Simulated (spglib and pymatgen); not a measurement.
Ca₃TlN: one structure

```
Ca3TlN
1.0
    4.95382     0.00000     0.00000
    0.00000     4.95382     0.00000
    0.00000     0.00000     4.95382
Ca Tl N
3 1 1
Cartesian
  2.47691   2.47691   0.00000
  0.00000   2.47691   2.47691
  2.47691   0.00000   2.47691
  0.00000   0.00000   0.00000
  2.47691   2.47691   2.47691
```

Question: Compute the reciprocal basis b1, b2, b3 (a_i·b_j = 2π δ_ij).

Answer: rows in 1/Å:
```
1.2684  0.0000  0.0000
0.0000  1.2684  0.0000
0.0000  0.0000  1.2684
```

Zone volume 2.040 Å⁻³.

Question: Reduce the Γ-centred 8×8×8 Monkhorst–Pack mesh by symmetry and time reversal: how many points are left?

Answer: 35 of 512.

Question: Which high-symmetry points and path would a band plot use?

Answer: Several could match; the one computed here: the path of Hinuma et al. (seekpath, lattice type cP2): Γ–X, X–M, M–Γ, Γ–R, R–X, R–M.

| point | k1 | k2 | k3 |
|---|---|---|---|
| Γ | 0.0000 | 0.0000 | 0.0000 |
| X | 0.0000 | 0.5000 | 0.0000 |
| M | 0.5000 | 0.5000 | 0.0000 |
| R | 0.5000 | 0.5000 | 0.5000 |

The structure is the DFT-relaxed one (GGA, GGA+U or r2SCAN) of Materials Project entry mp-10554. (spglib and pymatgen; tolerance 0.01 Å.)
